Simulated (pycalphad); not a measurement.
Source of the numbers: pycalphad with the COST 507 light-alloy database (1999); pressure 1 atm. The database dates from 1999; later assessments differ in places, in temperatures and in the compounds included. Amounts are mole fractions of atoms.

**Question.** Give the equilibrium state of Al-2Cu-1.84Li (at.%) at 267 °C.

**Answer.** fcc, fraction 0.934, with 0.09 Cu, 0.88 Li at.%; ALCULI_TB, fraction 0.037, with 32.0 Cu, 8.0 Li at.%; ALCULI_T1, fraction 0.029, with 25.0 Cu, 25.0 Li at.%.

**Question.** Give the equilibrium state of Al-2Cu-1.84Li (at.%) at 327 °C.

**Answer.** fcc, fraction 0.944, with 0.21 Cu, 1.5 Li at.%; ALCULI_TB, fraction 0.056, with 32.0 Cu, 8.0 Li at.%.

Database names, with the compositions (at.%) that they take in these runs: ALCULI_TB: Al 60 Cu 32 Li 8; ALCULI_T1: Al 50 Cu 25 Li 25.
